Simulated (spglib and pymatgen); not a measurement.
Space group P6₃/mcm (No. 193); a = 5.865 Å, b = 5.865 Å, c = 14.876 Å, α = 90.00°, β = 90.00°, γ = 120.00°

```tsv
atom	site	symmetry	x	y	z
Nb	2a	-62m	0.0000	0.0000	0.2500
Nb	4c	-6..	0.3333	0.6667	0.2500
Pb	2b	-3.m	0.0000	0.0000	0.0000
S	12k	..m	0.3360	0.3360	0.6457
```

Question: What layers does a cut along (110) meet, and what is the surface unit cell?

Answer: Surface mesh 10.158 Å × 14.876 Å, angle 90.0°, area 151.11 Å². The stacking repeats (up to a lateral shift) every 2.932 Å. Layers (atoms within 0.1 Å grouped), per mesh:

```tsv
layer	height (Å)	atoms	gap to next (Å)
1	0.01	S6	0.98
2	0.99	Nb6 Pb2	0.98
3	1.96	S6	0.98
```

Structure: Materials Project mp-21852, relaxed with DFT. By spglib and pymatgen, symprec 0.01 Å.
